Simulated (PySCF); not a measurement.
Lowest triplet excitation (TDA) (eV) of eight compounds of closed-shell metals: TDA-PBE beside TDA-B3LYP, computed with PySCF for isolated molecules in the bases named; differences from unrounded values. The eight are the first of their class met in an unordered collection, after screening for sound electronic states; none was chosen by its value. Each molecule has one DFT geometry for both levels.

```csv
molecule,basis,TDA-B3LYP,TDA-PBE,difference
"Al(F)(Me)2(OH2) (C2H8AlFO), SMILES O.[Al]([F])([CH3])[CH3] (of its parts, which are bonded in the computed structure), neutral, multiplicity 1",def2-SVPD,5.26,4.60,-0.66
"GeH4SeZn, SMILES [GeH3][Zn][SeH]",def2-SVPD,4.21,3.88,-0.33
"CH5AlAsFO, SMILES [Al]([F])([O]C)[AsH2]",def2-SVPD,4.91,4.65,-0.26
"Al(Me)2(OH)(OH2) (C2H9AlO2), SMILES O.[CH3][Al]([CH3])[OH] (of its parts, which are bonded in the computed structure), neutral, multiplicity 1",def2-SVPD,5.33,4.69,-0.64
"CF2GaNO, SMILES O=C=[N][Ga]([F])[F]",def2-SVPD,5.43,4.83,-0.60
"AlClH4O2SSi, SMILES [Al]([OH])([S][SiH2]Cl)[OH]",def2-SVPD,5.10,4.63,-0.47
"Al(F)(OH)(OSiH3) (AlFH₄O₂Si), SMILES [F][Al]([OH])[O][SiH3]",def2-SVPD,6.07,5.32,-0.74
"C2H5ClFGa, SMILES [F][Ga]([CH2]C)[Cl]",def2-SVPD,5.52,5.20,-0.32
```

TDA-PBE lies below TDA-B3LYP in 8 and above it in 0 of the eight; the mean signed difference is -0.50 and the largest -0.74 eV.
